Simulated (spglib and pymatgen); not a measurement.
**Eu₂TaAlO₆ in Fm-3m**

Space group Fm-3m (No. 225); a = 7.8433 Å, b = 7.8433 Å, c = 7.8433 Å, α = 90.00°, β = 90.00°, γ = 90.00°

```
atom  site  symmetry       x       y       z
----  ----  --------  ------  ------  ------
Eu      8c      -43m  0.2500  0.2500  0.2500
Ta      4b      m-3m  0.5000  0.5000  0.5000
Al      4a      m-3m  0.0000  0.0000  0.0000
O      24e      4m.m  0.0000  0.0000  0.2446
```

Q: Do the factor-group analysis of the Γ-point phonons.

A: Point group m-3m, 10 atoms in the primitive cell, 30 modes. Γ = A1g + Eg + T1g + 2T2g + 5T1u + T2u. Acoustic: T1u. IR active: 4T1u. Raman active: A1g + Eg + 2T2g. Silent: T1g + T2u. (Labels as in phonopy's character tables, standard setting.)

The structure is the DFT-relaxed one (GGA, GGA+U or r2SCAN) of Materials Project entry mp-1205947. Analysis: spglib and pymatgen, 0.01 Å.
